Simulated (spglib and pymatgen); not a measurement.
Space group Ibam (No. 72); a = 7.009 Å, b = 13.320 Å, c = 6.360 Å, α = β = γ = 90.00°

| atom | site | symmetry | x | y | z |
|---|---|---|---|---|---|
| K | 8j | ..m | 0.1644 | 0.1434 | 0.0000 |
| Si | 4b | 222 | 0.0000 | 0.5000 | 0.2500 |
| As | 8j | ..m | 0.1663 | 0.3996 | 0.0000 |

**Question.** List all atoms of the conventional cell.

**Answer.** 20 atoms, in fractional coordinates:

| atom | x | y | z |
|---|---|---|---|
| K | 0.1644 | 0.1434 | 0.0000 |
| K | 0.1644 | 0.8566 | 0.5000 |
| K | 0.3356 | 0.3566 | 0.5000 |
| K | 0.3356 | 0.6434 | 0.0000 |
| K | 0.6644 | 0.3566 | 0.0000 |
| K | 0.6644 | 0.6434 | 0.5000 |
| K | 0.8356 | 0.1434 | 0.5000 |
| K | 0.8356 | 0.8566 | 0.0000 |
| Si | 0.0000 | 0.5000 | 0.2500 |
| Si | 0.0000 | 0.5000 | 0.7500 |
| Si | 0.5000 | 0.0000 | 0.2500 |
| Si | 0.5000 | 0.0000 | 0.7500 |
| As | 0.1663 | 0.3996 | 0.0000 |
| As | 0.1663 | 0.6004 | 0.5000 |
| As | 0.3337 | 0.1004 | 0.5000 |
| As | 0.3337 | 0.8996 | 0.0000 |
| As | 0.6663 | 0.1004 | 0.0000 |
| As | 0.6663 | 0.8996 | 0.5000 |
| As | 0.8337 | 0.3996 | 0.5000 |
| As | 0.8337 | 0.6004 | 0.0000 |

Structure: Materials Project mp-6984, relaxed with DFT. Analysis: spglib and pymatgen, 0.01 Å.
